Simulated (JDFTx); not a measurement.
System: ScPd(100) (Pm-3m bulk; lattice of mp-2781, not re-optimised at this level), 1x1 cell of 5 atoms in 5 planes (Pd outermost, slab composition Sc2Pd3), area 10.89 Å² a face, 6.2 Å between the outermost planes in a cell 22.6 Å high; k mesh 6×6×1, Fermi width 0.01 Ha, no spin polarisation. Whether this polymorph is the ambient one wasn't checked. Neither spin polarisation nor a larger cell was tried.

Profiles through the double layer of this slab, charged, in CANDLE, water, 1 M NaF; PBE, GBRV ultrasoft potentials, plane waves to 20/100 Ha, a modified build of JDFTx. z is the height above the outermost atoms, φ the plane-averaged electrostatic potential energy of an electron (zero in the bulk liquid), ρ_b the bound charge of solvent and ions, s the cavity shape function (0 in the solid, 1 in the liquid).

```json
[
 {"z (Å)": "0.83", "n (e/Å³)": "0.1894", "s": "0.00", "φ (eV)": "-2.890", "ρ_b (10⁻³ e/Å³)": "-0.04"},
 {"z (Å)": "1.29", "n (e/Å³)": "0.0395", "s": "0.00", "φ (eV)": "-1.416", "ρ_b (10⁻³ e/Å³)": "-1.82"},
 {"z (Å)": "1.75", "n (e/Å³)": "0.0098", "s": "0.01", "φ (eV)": "-0.374", "ρ_b (10⁻³ e/Å³)": "-9.29"},
 {"z (Å)": "2.21", "n (e/Å³)": "0.0025", "s": "0.11", "φ (eV)": "-0.092", "ρ_b (10⁻³ e/Å³)": "-3.50"},
 {"z (Å)": "2.68", "n (e/Å³)": "0.0007", "s": "0.38", "φ (eV)": "-0.056", "ρ_b (10⁻³ e/Å³)": "0.09"},
 {"z (Å)": "3.14", "n (e/Å³)": "0.0002", "s": "0.67", "φ (eV)": "-0.043", "ρ_b (10⁻³ e/Å³)": "0.06"},
 {"z (Å)": "3.60", "n (e/Å³)": "0.0001", "s": "0.92", "φ (eV)": "-0.036", "ρ_b (10⁻³ e/Å³)": "0.00"},
 {"z (Å)": "4.06", "n (e/Å³)": "0.0000", "s": "1.00", "φ (eV)": "-0.031", "ρ_b (10⁻³ e/Å³)": "-0.01"},
 {"z (Å)": "4.52", "n (e/Å³)": "0.0000", "s": "1.00", "φ (eV)": "-0.026", "ρ_b (10⁻³ e/Å³)": "-0.01"},
 {"z (Å)": "4.98", "n (e/Å³)": "0.0000", "s": "1.00", "φ (eV)": "-0.023", "ρ_b (10⁻³ e/Å³)": "-0.01"},
 {"z (Å)": "5.44", "n (e/Å³)": "0.0000", "s": "1.00", "φ (eV)": "-0.019", "ρ_b (10⁻³ e/Å³)": "-0.01"},
 {"z (Å)": "5.90", "n (e/Å³)": "0.0000", "s": "1.00", "φ (eV)": "-0.017", "ρ_b (10⁻³ e/Å³)": "-0.01"},
 {"z (Å)": "6.36", "n (e/Å³)": "0.0000", "s": "1.00", "φ (eV)": "-0.014", "ρ_b (10⁻³ e/Å³)": "-0.01"},
 {"z (Å)": "6.83", "n (e/Å³)": "0.0000", "s": "1.00", "φ (eV)": "-0.012", "ρ_b (10⁻³ e/Å³)": "-0.01"},
 {"z (Å)": "7.29", "n (e/Å³)": "0.0000", "s": "1.00", "φ (eV)": "-0.011", "ρ_b (10⁻³ e/Å³)": "-0.01"},
 {"z (Å)": "7.75", "n (e/Å³)": "0.0000", "s": "1.00", "φ (eV)": "-0.009", "ρ_b (10⁻³ e/Å³)": "-0.01"}
]
```

Is the electrode positively or negatively charged, and roughly by how much?

Positively: σ = 10.8 μC/cm² per face. The liquid's bound charge is of the opposite sign overall, and far from the surface φ decays with the screening length (3.0 Å).
